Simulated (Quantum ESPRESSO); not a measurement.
```xyz
10
Lattice="0.0000 5.5781 5.5781 5.5781 0.0000 5.5781 5.5781 5.5781 0.0000" Properties=species:S:1:pos:R:3 pbc="T T T"
K      5.5781     5.5781     5.5781
Cs     8.3672     8.3672     8.3672
Cs     2.7891     2.7891     2.7891
In     0.0000     0.0000     0.0000
Cl     2.5500     5.5781     5.5781
Cl     8.6063     5.5781     5.5781
Cl     5.5781     2.5500     5.5781
Cl     5.5781     8.6063     5.5781
Cl     5.5781     5.5781     2.5500
Cl     5.5781     5.5781     8.6063
```
Geometry: a computed entry of the Materials Project; it was not checked against measured cells. It is Cs2KInCl6 in Fm-3m; whether this form has been observed was not checked. Stability against distortions was not tested.

A lattice sum over point charges, one formal value an element (Cs +1, K +1, In +3, Cl -1), with no Sternheimer factor, costs far less than a self-consistent run. Taken along the main axis of each site's self-consistent tensor, it gives:

```
site                          V along that axis, point charges (a.u.)
----------------------------  ---------------------------------------
Cl (atoms 5, 6, 7, 8, 9, 10)                                    0.046
```

Task: How do the values of the PAW reconstruction of the field gradient on a scalar-relativistic PBE ground state (a modified build of Quantum ESPRESSO, JTH datasets) compare?

Result: 
```tsv
site	Vzz, PAW (a.u.)	PAW over point charges
Cl	1.194	26
```
  Cores are frozen. Against all-electron runs on small test molecules, this scheme's |Vzz| missed by −3 to −9 % on Cl.
